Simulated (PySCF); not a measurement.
Gas-phase reaction: C6H6 = 3 CH2 + 3 C

Energies from PySCF, thermal terms from the rigid-rotor harmonic-oscillator model, ideal gas at 1 bar. Table values come from the NASA 1993 polynomials. † marks an energy on the PBE0/def2-TZVP geometry and frequencies; other levels use their own. Open shells (unrestricted): CH2 (multiplicity 3), C (multiplicity 3); the rest are closed-shell singlets. Spin-orbit splitting is ignored; it lowers the true energy and changes the entropy of C. The table's entry may be an old estimate for CH2 (not checked at source).

PBE0/def2-TZVP gives ΔH°(298 K) = 3274.1 kJ.

Problem. What does PBE/def2-TZVP† give, and where does the table lie?

Solution. PBE/def2-TZVP†: 3363.8 kJ. Table: 3233.5 kJ.
